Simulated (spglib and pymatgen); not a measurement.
GdIr$_{3}$ in Pm-3m

Space group Pm-3m (No. 221); a = 4.056 Å, b = 4.056 Å, c = 4.056 Å, α = 90.00°, β = 90.00°, γ = 90.00°

```csv
atom,site,symmetry,x,y,z
Gd,1a,m-3m,0.0000,0.0000,0.0000
Ir,3c,4/mm.m,0.0000,0.5000,0.5000
```

Problem. Generate every atomic position in the conventional cell.

Solution. 4 atoms, in fractional coordinates:

| atom | x | y | z |
|---|---|---|---|
| Gd | 0.0000 | 0.0000 | 0.0000 |
| Ir | 0.0000 | 0.5000 | 0.5000 |
| Ir | 0.5000 | 0.0000 | 0.5000 |
| Ir | 0.5000 | 0.5000 | 0.0000 |

The structure is the DFT-relaxed one (GGA, GGA+U or r2SCAN) of Materials Project entry mp-510400. By spglib and pymatgen, symprec 0.01 Å.
